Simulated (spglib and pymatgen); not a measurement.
```cif
data_Tb2Te4
_chemical_formula_sum 'Tb2 Te4'
_space_group_name_H-M_alt 'P4/nmm :1'
_space_group_IT_number 129
_space_group_name_Hall 'P 4ab 2ab -1ab'
_cell_length_a 4.44731
_cell_length_b 4.44731
_cell_length_c 8.92064
_cell_angle_alpha 90.000
_cell_angle_beta 90.000
_cell_angle_gamma 90.000
loop_
_space_group_symop_operation_xyz
  'x, y, z'
  '-y+1/2, x+1/2, z'
  '-x, -y, z'
  'y+1/2, -x+1/2, z'
  'x+1/2, -y+1/2, -z'
  '-y, -x, -z'
  '-x+1/2, y+1/2, -z'
  'y, x, -z'
  '-x+1/2, -y+1/2, -z'
  'y, -x, -z'
  'x+1/2, y+1/2, -z'
  '-y, x, -z'
  '-x, y, z'
  'y+1/2, x+1/2, z'
  'x, -y, z'
  '-y+1/2, -x+1/2, z'
loop_
_atom_site_label
_atom_site_type_symbol
_atom_site_symmetry_multiplicity
_atom_site_Wyckoff_symbol
_atom_site_fract_x
_atom_site_fract_y
_atom_site_fract_z
_atom_site_occupancy
Tb1 Tb 2 c 0.50000 0.00000 0.27095 1
Te1 Te 2 a 0.00000 0.00000 0.00000 1
Te2 Te 2 c 0.00000 0.50000 0.37171 1
```

Problem. Do the factor-group analysis of the Γ-point phonons.

Solution. Point group 4/mmm, 6 atoms in the primitive cell, 18 modes. Γ = 2A1g + B1g + 3Eg + 3A2u + 3Eu. Acoustic: A2u + Eu. IR active: 2A2u + 2Eu. Raman active: 2A1g + B1g + 3Eg. Silent: none. (Labels as in phonopy's character tables, standard setting.)

Problem. Which tensor components does the point group allow?

Solution. 
| Quantity | Result |
|---|---|
| Point group | 4/mmm |
| Centre of inversion | yes |
| Chiral (Sohncke) group | no |
| Spontaneous polarisation | forbidden |
| Dielectric tensor | 2 independent; non-zero ε11, ε22, ε33 |
| Piezoelectric tensor | all zero |
| Elastic tensor | 6 independent; non-zero C11, C12, C13, C22, C23, C33, C44, C55, C66 |

(Cartesian frame: a along x, b in the xy plane; Voigt indices.)

Coordinates from mp-1019324 of the Materials Project (computed, not measured). (spglib and pymatgen; tolerance 0.01 Å.)
